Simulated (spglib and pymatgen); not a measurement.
Simulated powder pattern, Co Kα, λ = 1.79026 Å (kinematic, ideal powder, no thermal factors, no anomalous dispersion; the 14 strongest lines at most, above 1 %, up to 2θ = 90°):

```csv
2θ (°),I/Imax (%)
32.28,1.1
44.16,25
48.36,26
50.69,100
67.55,14
73.72,1.2
81.24,16
```

Pick the candidate that matches the pattern.
(A) GePd2, P-62m (No. 189), a = b = 6.6931 Å, c = 3.4979 Å, α = β = 90.00°, γ = 120.00°
(B) GePd, Pnma (No. 62), a = 5.7836 Å, b = 3.5493 Å, c = 6.2961 Å, α = β = γ = 90.00°
(C) TiTc, Pm-3m (No. 221), a = b = c = 3.0945 Å, α = β = γ = 90.00°
(D) Tc3Pd, P6₃/mmc (No. 194), a = b = 5.4995 Å, c = 4.3706 Å, α = β = 90.00°, γ = 120.00°

D, Tc3Pd, P6₃/mmc (No. 194), a = b = 5.4995 Å, c = 4.3706 Å, α = β = 90.00°, γ = 120.00°

Other candidates: GePd2, DFT-relaxed, Materials Project mp-423; GePd, DFT-relaxed, Materials Project mp-1424; TiTc, DFT-relaxed, Materials Project mp-11573.

Structure: Materials Project mp-861610, relaxed with DFT. (spglib and pymatgen; tolerance 0.01 Å.)
